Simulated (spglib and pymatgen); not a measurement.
TbSi2IrRh: one structure

The cell below is in an arbitrary setting: basis, origin, orientation and order of atoms are not standard.

```xyz
5
Lattice="3.5900 -6.4673 -3.4521 -0.4626 -2.3610 -3.2974 -0.5686 5.5738 -1.3848" Properties=species:S:1:pos:R:3 pbc="T T T"
Ir    -0.1319    -0.0772    -3.2386
Rh     1.3788    -0.5240    -5.6570
Si     3.0367    -4.4244    -5.6233
Si     1.8002    -2.6442    -6.7244
Tb     0.9077    -3.0875    -3.7554
```

Find the space group, the conventional cell and the occupied Wyckoff positions.

Tetragonal, point group -42m, Pearson symbol tI10; the primitive cell holds 5 atoms. Sites, in one of the equivalent choices of origin:

Space group I-4m2 (No. 119); a = b = 4.0818 Å, c = 9.9955 Å, α = β = γ = 90.00°

| atom | site | symmetry | x | y | z |
|---|---|---|---|---|---|
| Tb | 2a | -4m2 | 0.0000 | 0.0000 | 0.0000 |
| Si | 4e | 2mm. | 0.0000 | 0.0000 | 0.3784 |
| Ir | 2d | -4m2 | 0.5000 | 0.0000 | 0.2500 |
| Rh | 2c | -4m2 | 0.0000 | 0.5000 | 0.2500 |

Coordinates from mp-1217476 of the Materials Project (computed, not measured). By spglib and pymatgen, symprec 0.01 Å.
